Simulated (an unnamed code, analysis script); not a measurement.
## MnF2: anisotropy, cost against accuracy: cost of one run

unnamed code; unnamed-code DFT, two collinear spin channels, from typed moments; PBE+U, PAW default. The cell holds 12 atoms.

Input file input.yaml:

```yaml
crystal:
  lattice:
    - [4.8738, 0.0, 0.0]
    - [0.0, 9.7476, 0.0]
    - [0.0, 0.0, 3.3107]
  atoms:
    - { symbol: Mn, position: [0.0, 0.0, 0.0], spin: 4.5 }
    - { symbol: Mn, position: [0.0, 0.5, 0.0], spin: -4.5 }
    - { symbol: Mn, position: [0.5, 0.25, 0.5], spin: 4.5 }
[... 3 atom lines left out ...]
    - { symbol: F, position: [0.1947, 0.40265, 0.5] }
    - { symbol: F, position: [0.1947, 0.90265, 0.5] }
    - { symbol: F, position: [0.6947, 0.34735, 0.0] }
    - { symbol: F, position: [0.6947, 0.84735, 0.0] }
    - { symbol: F, position: [0.8053, 0.09735, 0.5] }
    - { symbol: F, position: [0.8053, 0.59735, 0.5] }
magnetization:
  spin_polarized: true
kpoints:
  mp_grid: { grid: [4, 2, 6] }
hamiltonian:
  xc: pbe
  hubbard: { sites: [{ species: Mn, l: d, u_eff: 4.0 }] }
scf:
  occupations: { method: fermi_dirac, width: 0.05 }
  max_iter: 120
  convergence: { dr2_threshold: 1.0e-08 }
```

Command:

```
> dft run input.yaml --threads 1 --pin off --max-ram 2560MiB --backend cpu --events-out ev --progress --plain --runs-dir out
```

The cutoff in use is 420 eV. For reference, a run of the same kind (12 atoms, 18 k-points, 81 bands, 3,031 plane waves and two spins; 13 SCF cycles) took 32 s and 0.66 GiB on the same hardware.

In doubt: warnings of the run leave room for a lower electronic state, so energies may not be the lowest and differences between runs may mislead.

What time and memory should one allow on 1 thread of Arm Neoverse V2, shared host?

A cutoff of 420 eV is a sphere of radius 10.5 Å⁻¹, so a cell of 157 Å³ holds about V·G³/6π² = 3,074 plane waves. Symmetry cuts the 4×2×6 mesh from 48 to 24 points. The run has 24 k-points, 81 bands, 3,075 plane waves and two spins. Taking the work of a cycle as k-points × spins × bands × plane waves, that is 1.4 times the reference, or 43 s at the reference's 13 cycles. The run needed as many. One copy of the wavefunctions takes 0.18 GiB at 16 bytes a coefficient, against 0.13 GiB in the reference; grids, projectors and work arrays come on top. Measured: about 41 s, with a peak of 0.69 GiB. The estimate holds within 25 %.

[Logs and program files are shortened in this print: banners, set-up blocks, solver, clock and traceback lines can be left out without a mark of their own.]

[Logs are printed without paths, hosts, clocks, repeated set-up lines and the standing remarks that a program may print on its own settings, such as how far it seeks lower states.]

[Hosts, paths, dates, database ids (printed as entryN), source tags and the programs' standing remarks are cut or masked in the printed files.]
